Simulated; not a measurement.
# BaNaLaWO6 (F-43m): how G0W0 depends on its starting point

Aim: G0W0 for BaNaLaWO6 (F-43m) on several starting functionals, at one mesh, band count and screening cutoff.

Calculated with an electronic-structure code; G0W0 on several functionals, plane waves, PAW.

## (1) Starting point

Symmetry: F-43m, No. 216, cubic system. The conventional cell has a = 8.647 Å, b = 8.647 Å, c = 8.647 Å, α = 90.00°, β = 90.00°, γ = 90.00°. Nearest to Na lie 12 O at 3.07 Å. Nearest to Ba lie 12 O at 3.07 Å. La has 6 O at 2.38 Å nearest. Nearest to W lie 6 O at 1.94 Å. Nearest to O lie 1 W at 1.94 Å and 1 La at 2.38 Å and 2 Ba at 3.07 Å and 2 Na at 3.07 Å. Farther neighbours and most contacts between anions are not listed.

The cell is the Materials Project's (PBE, PBE+U or r2SCAN) relaxed one; the ions were relaxed with PBE or PBE+U in the database cell. Spin-orbit coupling is left out unless a step names it.

## (2) G0W0 on LDA

Now the one-shot GW correction: screening in the RPA, then the self-energy of the levels asked for. This step takes PAW set soft_1 files.

This step: G0W0 on LDA, plane waves, PAW; PAW set soft_1.

File input.yaml:

```yaml
crystal:
  lattice:
    - [0.0, 4.32373871, 4.32373871]
    - [4.32373871, 0.0, 4.32373871]
    - [4.32373871, 4.32373871, 0.0]
  atoms:
    - { symbol: Na, position: [0.75, 0.75, 0.75] }
    - { symbol: Ba, position: [0.25, 0.25, 0.25] }
    - { symbol: La, position: [0.0, 0.0, 0.0] }
    - { symbol: W, position: [0.5, 0.5, 0.5] }
    - { symbol: O, position: [0.7244845028, 0.2755154972, 0.2755154972] }
    - { symbol: O, position: [0.2755154972, 0.7244845028, 0.7244845028] }
    - { symbol: O, position: [0.7244845028, 0.7244845028, 0.2755154972] }
    - { symbol: O, position: [0.2755154972, 0.2755154972, 0.7244845028] }
    - { symbol: O, position: [0.2755154972, 0.7244845028, 0.2755154972] }
    - { symbol: O, position: [0.7244845028, 0.2755154972, 0.7244845028] }
kpoints:
  mp_grid: { grid: [4, 4, 4] }
hamiltonian:
  xc: lda
  pseudopotentials: { kind: paw, paw: { folder: soft_1 }, xc_functional: pbe }
scf:
  occupations: { method: fixed }
gw:
  n_empty_bands: 886
  ecut_chi: 180.0
  qp_bands: [v3, c3]
  qp_kpoints: band_edges
  screening: { model: contour_deformation }
```

Launch:

```bash
dft run input.yaml --threads 2 --pin off --max-ram 92160MiB --backend cuda --events-out ev --progress --plain --runs-dir out --devices 1 --max-vram 13GiB
```

Numbers of over 12 decimals in the logs are rounded to 6 here.

Output:

```text
GPUs: using 1 of 1 available (devices: 1).
Engine: dft, x86_64-unknown-linux-gnu
Pseudopotentials: kind: paw
Pseudopotential: Na, paw, valence charge 9, recommended cutoff 420 eV (normal), soft_1/Na.paw
Pseudopotential: Ba, paw, valence charge 10, recommended cutoff 420 eV (normal), soft_1/Ba.paw
Pseudopotential: La, paw, valence charge 11, recommended cutoff 420 eV (normal), soft_1/La.paw
Pseudopotential: W, paw, valence charge 14, recommended cutoff 420 eV (normal), soft_1/W.paw
Pseudopotential: O, paw, valence charge 6, recommended cutoff 420 eV (normal), soft_1/O.paw
Functional definition: SPW92
  exchange = slater_x
  correlation = pw_c
device memory: the entry about to start is reckoned to put 2.5 GiB on a device that reports 38.9 GiB free (of which the cap on the GPU budget leaves the run 13.0 GiB)
GPU FFT provider: cuFFT
GPU libraries: cuBLAS 13.8.2, cuFFT 12.4.0, cuSOLVER 12.3.4
Crystal: 10 atoms, lattice volume = 161.662 Å³
Basis set: ecut = 420 eV, 3143 PW (Γ)
Bands: 50, of which v1, the nominal top of the filled ones, is band 40 counted from 1 (39 counted from 0)
Symmetry: 24 space group operations
Space group: F-43m (ITA 216), of the structure as read, at distance tolerance 5.4e-5 Å
k-points: 8 of 64 (time reversal used)
Non-local potential: Na, projectors of the file, l = 0: 3, l = 1: 2, l = 2: 1
Non-local potential: Ba, projectors of the file, l = 0: 3, l = 1: 2, l = 2: 2, l = 3: 2
Non-local potential: La, projectors of the file, l = 0: 3, l = 1: 2, l = 2: 2, l = 3: 3
Non-local potential: W, projectors of the file, l = 0: 3, l = 1: 2, l = 2: 2, l = 3: 1
Non-local potential: O, projectors of the file, l = 0: 2, l = 1: 2, l = 2: 1
PAW form: soft (Blöchl's): semilocal exchange-correlation on the pseudo side does not see the compensation charge
PAW frozen core: Na, regenerated for the run's functional, and the local potential with it (the file was generated under x = pbe(κ = 0.804, μ = 0.219515), c = pbe(β = 0.066725))
PAW frozen core: Ba, regenerated for the run's functional, and the local potential with it (the file was generated under x = pbe(κ = 0.804, μ = 0.219515), c = pbe(β = 0.066725))
PAW frozen core: La, regenerated for the run's functional, and the local potential with it (the file was generated under x = pbe(κ = 0.804, μ = 0.219515), c = pbe(β = 0.066725))
PAW frozen core: W, regenerated for the run's functional, and the local potential with it (the file was generated under x = pbe(κ = 0.804, μ = 0.219515), c = pbe(β = 0.066725))
PAW frozen core: O, regenerated for the run's functional, and the local potential with it (the file was generated under x = pbe(κ = 0.804, μ = 0.219515), c = pbe(β = 0.066725))
PAW one-centre angular grid: Na, 110 points (default); XC on 64 Gauss nodes
PAW one-centre angular grid: Ba, 194 points (default); XC on 64 Gauss nodes
PAW one-centre angular grid: La, 590 points (default); XC on 64 Gauss nodes
PAW one-centre angular grid: W, 590 points (default); XC on 64 Gauss nodes
PAW one-centre angular grid: O, 110 points (default); XC on 64 Gauss nodes
Initial density: superposition of atomic densities (chi_scale 0.1, normalization cell, long waves kept (reshape's long-wave potential 0.02 eV rms))
Initial wavefunctions: pseudopotential atomic-orbital guess
GPU buffer pool allocated for 91125 grid points (all kernels)
GPU transforms: local potential and band sums: pruned to the plane-wave sphere, on 45×45×45
Functional: x = slater, c = lda
SCF iter   1: F=—  HF=-26805.841036 eV  |F-HF|=—  |Δ(HF+E_count)|=         —  Δρ=1.14e-1  dr2=6.13e1  ethr=3.10e-3  ⟨swp⟩=4.0  Hψ=1247  notcnv=0  defer=31
preconditioner: auto → Resta (q_TF=auto, 2.426 Å⁻¹)  ε∞=6.9  [insulator: Δε(μ)=0.721 eV  Ē_g=9.338 eV  n_scr=50 (ndim 8)  ℏωp=22.6 eV  f_vac=0.000  ε∞_Penn≈6.9]
SCF iter   2: F=—  HF=-26797.534253 eV  |F-HF|=—  |Δ(HF+E_count)|=    8.31e0  Δρ=5.37e-2  dr2=5.22e0  ethr=3.10e-3  ⟨swp⟩=4.5  Hψ=1123  notcnv=0  defer=51
SCF iter   3: F=—  HF=-26796.370808 eV  |F-HF|=—  |Δ(HF+E_count)|=    1.16e0  Δρ=2.48e-2  dr2=8.15e-1  ethr=3.10e-3  ⟨swp⟩=3.1  Hψ=818  notcnv=0  defer=50
SCF iter   4: F=—  HF=-26796.151031 eV  |F-HF|=—  |Δ(HF+E_count)|=   2.20e-1  Δρ=1.17e-2  dr2=2.82e-1  ethr=1.02e-3  ⟨swp⟩=2.8  Hψ=779  notcnv=0  defer=57
SCF iter   5: F=—  HF=-26796.072923 eV  |F-HF|=—  |Δ(HF+E_count)|=   7.81e-2  Δρ=3.04e-3  dr2=3.11e-2  ethr=3.52e-4  ⟨swp⟩=3.0  Hψ=831  notcnv=0  defer=57
SCF iter   6: F=—  HF=-26796.065155 eV  |F-HF|=—  |Δ(HF+E_count)|=   7.77e-3  Δρ=7.17e-4  dr2=1.99e-3  ethr=3.88e-5  ⟨swp⟩=2.9  Hψ=609  notcnv=0  defer=60
SCF iter   7: F=—  HF=-26796.064499 eV  |F-HF|=—  |Δ(HF+E_count)|=   6.57e-4  Δρ=4.48e-4  dr2=3.82e-4  ethr=2.49e-6  ⟨swp⟩=2.8  Hψ=709  notcnv=0  defer=59
SCF iter   8: F=—  HF=-26796.064320 eV  |F-HF|=—  |Δ(HF+E_count)|=   1.78e-4  Δρ=1.33e-4  dr2=6.08e-5  ethr=4.77e-7  ⟨swp⟩=2.5  Hψ=646  notcnv=0  defer=57
SCF iter   9: F=—  HF=-26796.064297 eV  |F-HF|=—  |Δ(HF+E_count)|=   2.30e-5  Δρ=4.67e-5  dr2=4.18e-6  ethr=7.61e-8  ⟨swp⟩=2.0  Hψ=687  notcnv=0  defer=56
SCF iter  10: F=—  HF=-26796.064297 eV  |F-HF|=—  |Δ(HF+E_count)|=   4.04e-7  Δρ=1.85e-5  dr2=7.13e-7  ethr=5.23e-9  ⟨swp⟩=2.0  Hψ=653  notcnv=0  defer=56
SCF iter  11: F=-26796.064297 eV  HF=-26796.064297 eV  |F-HF|=1.18e-9  |Δ(HF+E_count)|=   1.91e-7  Δρ=2.97e-6  dr2=1.92e-8  ethr=1.25e-10  ⟨swp⟩=12.5  Hψ=2170  notcnv=0
SCF 1 converged in 11 iterations: F = -26796.064297 eV  dr2 = 1.92e-8
  greatest PAW one-centre occupation: 0.999 electrons in one spin orbital (limit 2), on the W atom at site 3 (counted from 0), in its partial waves of l = 0
device memory: the entry about to start is reckoned to put 3.1 GiB on a device that reports 40.2 GiB free (of which the cap on the GPU budget leaves the run 13.0 GiB)
NSCF: frozen V_eff on 8 k-points
the band table was solved once the SCF had ended and its energy, with any forces and stress, was formed, with the checks that follow a solve (1604 applications of the Hamiltonian). They found nothing against the state; the energy, forces and stress were not computed again (output.eigenvalues in the input reference)
device memory: the entry about to start is reckoned to put 7.3 GiB on a device that reports 39.1 GiB free (of which the cap on the GPU budget leaves the run 13.0 GiB)
NSCF: frozen V_eff on 8 k-points
G₀W₀ screening: q 1/8
[... further progress lines ...]
device memory: the entry about to start is reckoned to put 1.0 GiB on a device that reports 48.7 GiB free (of which the cap on the GPU budget leaves the run 13.0 GiB)
NSCF: frozen V_eff on 1 k-points
SCF converged after 11 iterations
Free energy (F): -26796.064297 eV
Harris-Foulkes:  -26796.064297 eV  (|F-HF|=1.18e-9)
Internal energy: -26796.064297 eV  (E = F + TS)
E sigma→0 (E₀):  -26796.064297 eV
Fermi energy:    6.969967 eV
--- Per-component energies (eV) ---
  E_band       = -578.886443
  E_kinetic    = 1872.366644
  E_local      = -5607.413004  (includes V_loc(G=0)·N_el)
  E_nonlocal   = 771.068634
  E_hartree    = 2063.141224
  E_xc         = -1060.075060
  E_vxc        = -1091.378125  (∫ρ·V_xc dr)
  E_paw        = -19778.077513  (= ΣΔE_a)
  E_vpaw       = -649.814649  (= ΣTr[D̂ρ^β])
  E_aug_tail   = 0.004778  (compensation charges beyond the density's cutoff)
  E_ewald      = -5058.690013
  E_core_change = 1.610014  (= ΣΔE_core)
  E_smearing   = -0.000000  (= −TS)
  E_closure    = -0.000000  (closes the sum)
  Σ components = -26796.064297   (vs F -26796.064297, Δ=0.00e0)
--- Band table (eV; the first three rows and the last of 8) ---
  k-point 0: bands = [... 36 lower, 6.3996, 6.9700, 6.9700, 6.9700, 9.5380, 9.5380, 9.5380, 10.7510, ... 6 higher]
  k-point 1: bands = [... 36 lower, 6.0714, 6.8013, 6.8013, 6.8465, 9.8413, 9.9413, 9.9413, 11.4332, ... 6 higher]
  k-point 2: bands = [... 36 lower, 6.1682, 6.6162, 6.6162, 6.6821, 10.1945, 10.3271, 10.3271, 12.0349, ... 6 higher]
  k-point 7: bands = [... 36 lower, 6.3015, 6.3610, 6.5888, 6.7383, 10.0785, 10.2413, 10.8735, 12.1392, ... 6 higher]
--- G₀W₀: contour deformation, 7 samples at zero and on the imaginary axis and 2 off it, 64 q-points, 886 empty bands' worth ---
  eigenvalues of the whole cell's RPA ε∞ on this k-mesh (on a slab, of 1 + 4πα/V) = 4.5250, 4.5250, 4.5250; static W/v taken at q = 0 is 0.220996
  bands read: the sum over 926 bands ends inside a degenerate multiplet in 2 slots, whose members it reads at an even weight; the widest, k=1: bands 926 to 927 (counted from 1) at 1/2 each
  gw.qp_kpoints: band_edges: 8 of 8 stored k-points solved, in 1 pass; an edge of the gap read off the rows below is read off those points alone
    ik  band        ε_KS         Σx   Σc(E_QP)       V_xc       Z   E_QP_lin       E_QP  E_QP is
     0    38      6.9700   -25.4250     4.3314   -20.5890  0.7151     6.4605     6.4654  root
     0    39      6.9700   -25.4250     4.3314   -20.5890  0.7151     6.4605     6.4654  root
     0    40      6.9700   -25.4250     4.3314   -20.5890  0.7151     6.4605     6.4654  root
     0    41      9.5380   -12.7303    -4.3508   -18.0201  0.7853    10.4882    10.4770  root
     0    42      9.5380   -12.7303    -4.3508   -18.0201  0.7853    10.4882    10.4770  root
     0    43      9.5380   -12.7303    -4.3508   -18.0201  0.7853    10.4882    10.4770  root
     1    38      6.8013   -25.0787     4.2974   -20.2661  0.7154     6.2808     6.2860  root
     1    39      6.8013   -25.0787     4.2974   -20.2661  0.7154     6.2808     6.2860  root
     1    40      6.8465   -25.2379     4.3273   -20.4054  0.7142     6.3363     6.3413  root
     1    41      9.8413   -13.2531    -4.5219   -18.7960  0.7792    10.8770    10.8624  root
     1    42      9.9413   -13.8439    -4.4908   -19.3901  0.7741    11.0126    10.9967  root
     1    43      9.9413   -13.8439    -4.4908   -19.3901  0.7741    11.0126    10.9967  root
     2    38      6.6162   -24.7728     4.2792   -19.9727  0.7148     6.0898     6.0954  root
     2    39      6.6162   -24.7728     4.2792   -19.9727  0.7148     6.0898     6.0954  root
     2    40      6.6821   -24.9842     4.3291   -20.1484  0.7128     6.1701     6.1754  root
     2    41     10.1945   -14.0980    -4.7867   -20.0376  0.7705    11.3687    11.3474  root
     2    42     10.3271   -14.9336    -4.8421   -21.0185  0.7627    11.5958    11.5699  root
     2    43     10.3271   -14.9336    -4.8421   -21.0185  0.7627    11.5958    11.5699  root
     3    38      6.6726   -25.1105     4.2548   -20.3295  0.7184     6.1409     6.1465  root
     3    39      6.6726   -25.1105     4.2548   -20.3295  0.7184     6.1409     6.1465  root
     3    40      6.9591   -25.3943     4.3326   -20.5546  0.7151     6.4470     6.4520  root
     3    41      9.4318   -12.4256    -4.4261   -17.7971  0.7883    10.3885    10.3772  root
     3    42     10.2812   -14.8321    -4.5953   -20.5338  0.7639    11.4070    11.3877  root
     3    43     10.2812   -14.8321    -4.5953   -20.5338  0.7639    11.4070    11.3877  root
[...]
6    42     10.8774   -16.5369    -4.7421   -22.3659  0.7444    11.9870    11.9644  root
     6    43     10.8774   -16.5369    -4.7421   -22.3659  0.7444    11.9870    11.9644  root
     7    38      6.3610   -25.8834     4.1533   -21.1890  0.7313     5.8145     5.8200  root
     7    39      6.5888   -25.0640     4.2021   -20.3206  0.7222     6.0417     6.0475  root
     7    40      6.7383   -25.1031     4.2596   -20.3163  0.7180     6.2056     6.2111  root
     7    41     10.0785   -13.9037    -4.6226   -19.6136  0.7722    11.1835    11.1656  root
     7    42     10.2413   -14.8519    -4.6166   -20.5837  0.7644    11.3759    11.3564  root
     7    43     10.8735   -16.4975    -4.7533   -22.3399  0.7447    11.9853    11.9625  root
```

The job ended after 76 s (1 × NVIDIA H100 80GB HBM3 (shared by 6 runs) with 2 threads of AMD EPYC 7R13 (Zen 3), shared host; peak memory 3 GiB; 1.9 min of CPU time).

Numbers from this step:

```
bands summed                                 : 926
RPA ε∞ on this mesh (eigenvalues)            : 4.525, 4.525, 4.525
plane waves in the screening matrix          : 893
q-points in the mesh                         : 64
G0W0 gap on the mesh                         : 3.850 eV
k of the valence top                         : 0, 0, 0
k of the conduction bottom                   : 0, -0.5, -0.5
starting gap on the mesh                     : 2.392 eV
Z at the valence top                         : 0.7151
Z at the conduction bottom                   : 0.7898
least direct G0W0 gap on the computed points : 3.876 eV
```

The gap on the mesh goes from 2.39 eV to 3.85 eV, a correction of +1.46 eV. Between the two edge states, bare exchange in place of the xc potential would open the gap by 10.28 eV, and correlation takes back 8.82 eV.

(Continued in part 2 of 2.)

[Paths, hosts, dates, memory and timing lines, banners, echoed tables and standing remarks are left out of the program output.]

[Logs are printed without paths, hosts, clocks, repeated set-up lines and the standing remarks that a program may print on its own settings, such as how far it seeks lower states.]

[Runs of the session that timed out or met a known fault of the program may be left out.]

[Cells called generated may have been cut or substituted from an entry of the Crystallography Open Database or the Materials Project.]

[Hosts, paths, dates, database ids (printed as entryN), source tags and the programs' standing remarks are cut or masked in the printed files.]
